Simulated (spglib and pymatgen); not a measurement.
Simulated powder pattern, Cu Kα, λ = 1.54184 Å (kinematic, ideal powder, no thermal factors, no anomalous dispersion; the 14 strongest lines at most, above 1 %, up to 2θ = 90°):

```csv
2θ (°),I/Imax (%)
14.87,39
24.40,100
28.70,84
38.02,32
42.95,42
45.69,44
50.01,46
52.47,12
56.40,18
58.68,12
68.00,26
70.05,19
78.70,13
80.65,13
```

### Question
To which candidate does the pattern belong?
A) Al(MoS2)4, R3m, hexagonal axes (No. 160), a = b = 6.9796 Å, c = 16.8325 Å, α = β = 90.00°, γ = 120.00°
B) Hg3(SCl)2, I2₁3 (No. 199), a = b = c = 9.0700 Å, α = β = γ = 90.00°
C) Al2HgS4, I-4 (No. 82), a = b = 5.5758 Å, c = 10.2460 Å, α = β = γ = 90.00°
D) Al2HgS4, Fd-3m, origin choice 1 (No. 227), a = b = c = 10.3174 Å, α = β = γ = 90.00°

### Answer
D, Al2HgS4, Fd-3m, origin choice 1 (No. 227), a = b = c = 10.3174 Å, α = β = γ = 90.00°

Other candidates: Hg3(SCl)2, DFT-relaxed, Materials Project mp-23418; Al(MoS2)4, DFT-relaxed, Materials Project mp-554868; Al2HgS4, DFT-relaxed, Materials Project mp-7906.

Coordinates from mp-1104053 of the Materials Project (computed, not measured). By spglib and pymatgen, symprec 0.01 Å.
